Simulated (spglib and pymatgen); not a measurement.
Space group P4/nmm, origin choice 1 (No. 129); a = 4.1086 Å, b = 4.1086 Å, c = 9.1301 Å, α = 90.00°, β = 90.00°, γ = 90.00°

```json
[
 {"atom": "Sr", "site": "2c", "symmetry": "4mm", "x": "0.5000", "y": "0.0000", "z": "0.1561"},
 {"atom": "Ag", "site": "2b", "symmetry": "-4m2", "x": "0.5000", "y": "0.5000", "z": "0.5000"},
 {"atom": "S", "site": "2c", "symmetry": "4mm", "x": "0.0000", "y": "0.5000", "z": "0.3083"},
 {"atom": "F", "site": "2a", "symmetry": "-4m2", "x": "0.0000", "y": "0.0000", "z": "0.0000"}
]
```

### Question
Do the factor-group analysis of the Γ-point phonons.

### Answer
Point group 4/mmm, 8 atoms in the primitive cell, 24 modes. Γ = 2A1g + 2B1g + 4Eg + 4A2u + 4Eu. Acoustic: A2u + Eu. IR active: 3A2u + 3Eu. Raman active: 2A1g + 2B1g + 4Eg. Silent: none. (Labels as in phonopy's character tables, standard setting.)

Coordinates from mp-1078562 of the Materials Project (computed, not measured). Analysis: spglib and pymatgen, 0.01 Å.
